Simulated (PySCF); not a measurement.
Gas-phase reaction: SiCl4 + 2 H3SiSiCl3 → 5 SiHCl2 + H

Computed with PySCF and rigid-rotor harmonic-oscillator thermochemistry at 1 bar. † marks an energy on the PBE0/def2-TZVP geometry and frequencies. Open shells (unrestricted): SiHCl2 (multiplicity 2), H (multiplicity 2); the rest are closed-shell singlets. H3SiSiCl3, SiHCl2: computed as isolated molecules; such fragments, hydroxides, amides, oligomers or adducts are transient or little studied in the gas.

PBE0/def2-QZVP† gives ΔH°(298 K) = 957 kJ.

### Question
What do PBE/def2-TZVP†, ωB97X-V/def2-TZVP†, HF/def2-TZVP† give?

### Answer
PBE/def2-TZVP†: 939 kJ; ωB97X-V/def2-TZVP†: 1050 kJ; HF/def2-TZVP†: 751 kJ. For scale, ΔH°(298 K) is 957 kJ at this level, 1049 kJ at ωB97M-V/def2-TZVP†, and runs from 751 to 1082 kJ over the 19 levels computed.
